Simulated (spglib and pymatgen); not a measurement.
Sc$_{2}$Al: hexagonal, a = 4.8926 Å, b = 4.8926 Å, c = 6.1614 Å, α = 90.00°, β = 90.00°, γ = 120.00°.

**Question.** Give the spacings of the planes (010) and (323) and the angle between them.

**Answer.** d(010) = 4.237 Å, d(323) = 0.879 Å, angle between normals 43.5°; both lie in the zone [1 0 -1].

**Question.** Compute d for (3 3 -2) and (302) and their interplanar angle.

**Answer.** d(3 3 -2) = 0.788 Å, d(302) = 1.284 Å, angle between normals 49.1°; both lie in the zone [2 -4 -3].

**Question.** Give the spacings of the planes (302) and (2 2 -1) and the angle between them.

**Answer.** d(302) = 1.284 Å, d(2 2 -1) = 1.200 Å, angle between normals 46.3°; both lie in the zone [-4 7 6].

Structure: Materials Project mp-11220, relaxed with DFT. By spglib and pymatgen, symprec 0.01 Å.
